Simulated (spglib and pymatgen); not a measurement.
```cif
data_Eu2P4Rh4
_chemical_formula_sum 'Eu2 P4 Rh4'
_space_group_name_H-M_alt 'I4/mmm'
_space_group_IT_number 139
_space_group_name_Hall '-I 4 2'
_cell_length_a 4.02188
_cell_length_b 4.02188
_cell_length_c 9.91195
_cell_angle_alpha 90.000
_cell_angle_beta 90.000
_cell_angle_gamma 90.000
loop_
_atom_site_label
_atom_site_type_symbol
_atom_site_symmetry_multiplicity
_atom_site_Wyckoff_symbol
_atom_site_fract_x
_atom_site_fract_y
_atom_site_fract_z
_atom_site_occupancy
Eu1 Eu 2 a 0.00000 0.00000 0.00000 1
P1 P 4 e 0.00000 0.00000 0.38438 1
Rh1 Rh 4 d 0.00000 0.50000 0.25000 1
```

Q: Decompose the zone-centre vibrations into irreducible representations and say which are IR or Raman active.

A: Point group 4/mmm, 5 atoms in the primitive cell, 15 modes. Γ = A1g + B1g + 2Eg + 3A2u + 3Eu. Acoustic: A2u + Eu. IR active: 2A2u + 2Eu. Raman active: A1g + B1g + 2Eg. Silent: none. (Labels as in phonopy's character tables, standard setting.)

The structure is the DFT-relaxed one (GGA, GGA+U or r2SCAN) of Materials Project entry mp-8582. (spglib and pymatgen; tolerance 0.01 Å.)
